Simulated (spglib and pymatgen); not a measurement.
Space group Pbam (No. 55); a = 8.501 Å, b = 10.023 Å, c = 2.990 Å, α = β = γ = 90.00°

```tsv
atom	site	symmetry	x	y	z
Sc	4h	..m	0.1572	0.1809	0.5000
B	4h	..m	0.4645	0.0886	0.5000
B	4h	..m	0.3524	0.3984	0.5000
Ru	4g	..m	0.1606	0.4520	0.0000
Ru	2a	..2/m	0.0000	0.0000	0.0000
Ru	4g	..m	0.4042	0.2377	0.0000
```

Question: Compute the powder pattern for Cu Kα radiation (λ = 1.54184 Å).

Answer: Simulated powder pattern, Cu Kα, λ = 1.54184 Å (kinematic, ideal powder, no thermal factors, no anomalous dispersion; the 30 strongest lines at most, above 1 %, up to 2θ = 90°):

| 2θ (°) | I/Imax (%) | hkl |
|---|---|---|
| 22.72 | 14 | (210) |
| 29.88 | 93 | (001) |
| 32.85 | 55 | (310) |
| 34.14 | 72 | (230) |
| 34.94 | 11 | (021) |
| 35.84 | 42 | (040) |
| 36.55 | 23 | (121) |
| 37.42 | 50 | (140) |
| 37.87 | 50 | (211) |
| 41.80 | 45 | (330) |
| 41.85 | 9.7 | (240) |
| 41.91 | 14 | (131) |
| 42.54 | 13 | (400) |
| 43.53 | 25 | (410) |
| 44.99 | 99 | (311) |
| 45.99 | 100 | (231) |
| 46.41 | 12 | (420) |
| 47.33 | 55 | (041) |
| 62.07 | 28 | (002) |
| 68.87 | 17 | (620) |
| 69.24 | 17 | (270) |
| 72.03 | 11 | (312) |
| 72.06 | 18 | (451) |
| 72.78 | 15 | (232) |
| 73.80 | 9.7 | (042) |
| 74.28 | 9.8 | (171) |
| 74.78 | 12 | (142) |
| 76.85 | 37 | (621) |
| 77.66 | 13 | (332) |
| 79.75 | 14 | (461) |

Coordinates from mp-1209048 of the Materials Project (computed, not measured). By spglib and pymatgen, symprec 0.01 Å.
